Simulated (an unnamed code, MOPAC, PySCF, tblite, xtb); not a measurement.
Energy landscape of H₂Si, singlet: map of symmetric stretch and bend. Scanned: Si-H bond length and H-Si-H angle.

GFN2-xTB, 300 K electronic temperature (tblite); RHF/def2-SVP (PySCF); FCI/def2-SVP = unnamed code with full CI/def2-SVP, frozen core; RHF/def2-SVP (unnamed code); MP2/def2-SVP = MP2 on RHF/def2-SVP, frozen core (unnamed code); CCSD/def2-SVP = unnamed code with CCSD on RHF/def2-SVP, frozen core; CCSD(T)/def2-SVP = CCSD(T) on RHF/def2-SVP, frozen core run with the unnamed code; CASSCF(6,6)/def2-SVP (unnamed code); MRCISD+Q/def2-SVP = FIC MRCISD+Q on CASSCF(6,6)/def2-SVP, frozen core (unnamed code); NEVPT2/def2-SVP = unnamed code with SC NEVPT2 on CASSCF(6,6)/def2-SVP, frozen core; NEVPT4(SD)/def2-SVP = FIC NEVPT4(SD) on CASSCF(6,6)/def2-SVP, frozen core in the unnamed code; CCSDT/def2-SVP = CCSDT on RHF/def2-SVP, frozen core (unnamed code); CCSDT(Q)/def2-SVP = CCSDT(Q) on RHF/def2-SVP, frozen core (unnamed code); RKS-BLYP/def2-SVP = unnamed code with restricted BLYP/def2-SVP; RKS-PBE0/def2-SVP = restricted PBE0/def2-SVP (unnamed code); RKS-PBE/def2-SVP = restricted PBE/def2-SVP (unnamed code); PM3, restricted, heats of formation (MOPAC); PM7, restricted, heats of formation (MOPAC); GFN1-xTB (xtb); RKS-B3LYP/6-31G* = restricted B3LYP/6-31G*, spherical d in PySCF; RHF/LANL2DZ = restricted Hartree-Fock/LANL2DZ, with its core potentials past Ne run with PySCF; RMP2/6-31G* = restricted MP2 (frozen core)/6-31G*, spherical d in PySCF; RKS-BP86/6-31G* = restricted BP86/6-31G*, spherical d (PySCF 2.14.0).

Energies in eV at chosen points (x: Si-H bond length (Å); y: H-Si-H angle (°)), relative to x = 1.53, y = 92.21:

```tsv
method	(1.29, 81.30)	(2.05, 92.21)	(1.29, 97.53)	(1.36, 108.78)	(1.45, 117.71)	(1.59, 151.73)	(2.05, 117.71)
GFN2-xTB	1.322	1.706	0.995	0.329	0.164	1.263	1.868
RHF	1.391	2.474	1.203	0.651	0.482	2.276	2.821
FCI/def2-SVP	1.374	2.107	1.230	0.684	0.492	2.033	2.390
RHF/def2-SVP	1.391	2.474	1.203	0.651	0.482	2.276	2.821
MP2/def2-SVP	1.342	2.370	1.200	0.666	0.497	2.202	2.699
CCSD/def2-SVP	1.368	2.161	1.222	0.681	0.495	2.089	2.453
CCSD(T)/def2-SVP	1.372	2.119	1.228	0.684	0.494	2.055	2.404
CASSCF(6,6)/def2-SVP	1.559	1.805	1.374	0.761	0.493	1.895	2.076
MRCISD+Q/def2-SVP	1.368	2.110	1.223	0.685	0.496	2.030	2.396
NEVPT2/def2-SVP	1.441	1.967	1.274	0.717	0.512	2.000	2.253
NEVPT4(SD)/def2-SVP	1.379	2.082	1.229	0.690	0.501	2.027	2.368
CCSDT/def2-SVP	1.374	2.107	1.230	0.684	0.492	2.037	2.390
CCSDT(Q)/def2-SVP	1.374	2.107	1.230	0.684	0.492	2.034	2.389
RKS-BLYP/def2-SVP	1.469	1.784	1.368	0.810	0.571	2.044	2.070
RKS-PBE0/def2-SVP	1.425	2.069	1.316	0.760	0.542	2.087	2.385
RKS-PBE/def2-SVP	1.493	1.813	1.404	0.831	0.577	2.011	2.112
PM3	0.643	2.866	0.546	0.368	0.312	1.705	3.138
PM7	0.810	3.974	0.235	-0.388	-0.620	-0.414	3.896
GFN1-xTB	1.013	2.084	0.958	0.565	0.487	1.646	2.356
RKS-B3LYP/6-31G*	1.397	2.032	1.282	0.747	0.552	2.148	2.339
RHF/LANL2DZ	1.390	2.404	1.145	0.599	0.440	2.152	2.779
RMP2/6-31G*	1.385	2.287	1.238	0.687	0.503	2.196	2.615
RKS-BP86/6-31G*	1.477	1.815	1.383	0.823	0.586	2.061	2.114
```
